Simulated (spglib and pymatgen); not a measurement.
Total pair distribution g(r) of the ideal crystal, all pairs weighted alike, broadened by a Gaussian of σ = 0.08 Å:

(r (Å), g(r)): (2.5, 0.00); (2.6, 0.07); (2.7, 0.89); (2.8, 2.71); (2.9, 1.83); (3.0, 0.27); (3.1, 0.01); (3.2, 0.00); (3.3, 0.00); (3.4, 0.00); (3.5, 0.00); (3.6, 0.00); (3.7, 0.07); (3.8, 0.80); (3.9, 3.17); (4.0, 4.01); (4.1, 1.41); (4.2, 0.48); (4.3, 1.24); (4.4, 1.83); (4.5, 2.24); (4.6, 2.49); (4.7, 1.74); (4.8, 1.06); (4.9, 0.72); (5.0, 0.80); (5.1, 0.96); (5.2, 0.80); (5.3, 1.11); (5.4, 1.47); (5.5, 1.12); (5.6, 0.81); (5.7, 0.53); (5.8, 0.32); (5.9, 0.36); (6.0, 0.41)

Q: To which candidate does the pair distribution belong?
(A) CsHgBr3, Pm-3m (No. 221), a = b = c = 5.6950 Å, α = β = γ = 90.00°
(B) Cs2HgI4, P2₁/m (No. 11), a = 8.0654 Å, b = 8.4794 Å, c = 11.0587 Å, α = γ = 90.00°, β = 109.97°
(C) Cs2SnI6, Fm-3m (No. 225), a = b = c = 11.7795 Å, α = β = γ = 90.00°
(D) CsSnI3, P4/mbm (No. 127), a = b = 8.6604 Å, c = 6.3612 Å, α = β = γ = 90.00°

A: B, Cs2HgI4, P2₁/m (No. 11), a = 8.0654 Å, b = 8.4794 Å, c = 11.0587 Å, α = γ = 90.00°, β = 109.97°

Other candidates: Cs2SnI6, DFT-relaxed, Materials Project mp-27636; CsHgBr3, DFT-relaxed, Materials Project mp-27718; CsSnI3, DFT-relaxed, Materials Project mp-616378.

Structure: Materials Project mp-28421, relaxed with DFT. (spglib and pymatgen; tolerance 0.01 Å.)
